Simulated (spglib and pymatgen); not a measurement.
**SnGe₄Te₄Se: one structure**

An unreduced description of a crystal follows.

```
SnGe4Te4Se
1.0
    0.00000    -2.42149    18.40021
    0.00000     0.00000    55.20062
   -2.09707     1.21074    18.40021
Ge Se Sn Te
4 1 1 4
Direct
  0.60170   0.98457   0.98407
  0.60170   0.18331   0.98407
  0.60170   0.38417   0.98407
  0.60170   0.78362   0.98407
  0.60170   0.27997   0.98407
  0.60170   0.58744   0.98407
  0.60170   0.47649   0.98407
  0.60170   0.87618   0.98407
  0.60170   0.07699   0.98407
  0.60170   0.67747   0.98407
```

Task: Find the space group, the conventional cell and the occupied Wyckoff positions.

Result: Trigonal, point group 3m, Pearson symbol hR10; the primitive cell holds 10 atoms. Sites, in one of the equivalent choices of origin:

Space group R3m, hexagonal axes (No. 160); a = b = 4.194 Å, c = 55.201 Å, α = β = 90.00°, γ = 120.00°

```json
[
 {"atom": "Sn", "site": "3a", "symmetry": "3m", "x": "0.0000", "y": "0.0000", "z": "0.5932"},
 {"atom": "Ge", "site": "3a", "symmetry": "3m", "x": "0.0000", "y": "0.0000", "z": "0.1961"},
 {"atom": "Ge", "site": "3a", "symmetry": "3m", "x": "0.0000", "y": "0.0000", "z": "0.7965"},
 {"atom": "Ge", "site": "3a", "symmetry": "3m", "x": "0.0000", "y": "0.0000", "z": "0.3971"},
 {"atom": "Ge", "site": "3a", "symmetry": "3m", "x": "0.0000", "y": "0.0000", "z": "0.9974"},
 {"atom": "Te", "site": "3a", "symmetry": "3m", "x": "0.0000", "y": "0.0000", "z": "0.5032"},
 {"atom": "Te", "site": "3a", "symmetry": "3m", "x": "0.0000", "y": "0.0000", "z": "0.1037"},
 {"atom": "Te", "site": "3a", "symmetry": "3m", "x": "0.0000", "y": "0.0000", "z": "0.7042"},
 {"atom": "Te", "site": "3a", "symmetry": "3m", "x": "0.0000", "y": "0.0000", "z": "0.3045"},
 {"atom": "Se", "site": "3a", "symmetry": "3m", "x": "0.0000", "y": "0.0000", "z": "0.9007"}
]
```

Coordinates from mp-1218953 of the Materials Project (computed, not measured). (spglib and pymatgen; tolerance 0.01 Å.)
